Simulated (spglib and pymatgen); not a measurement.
# TiAl3 in Pm-3m

Space group Pm-3m (No. 221); a = b = c = 3.956 Å, α = β = γ = 90.00°

```csv
atom,site,symmetry,x,y,z
Ti,1a,m-3m,0.0000,0.0000,0.0000
Al,3c,4/mm.m,0.0000,0.5000,0.5000
```

Decompose the zone-centre vibrations into irreducible representations and say which are IR or Raman active.

Point group m-3m, 4 atoms in the primitive cell, 12 modes. Γ = 3T1u + T2u. Acoustic: T1u. IR active: 2T1u. Raman active: none. Silent: T2u. (Labels as in phonopy's character tables, standard setting.)

The structure is the DFT-relaxed one (GGA, GGA+U or r2SCAN) of Materials Project entry mp-998981. Worked out with spglib and pymatgen to 0.01 Å.
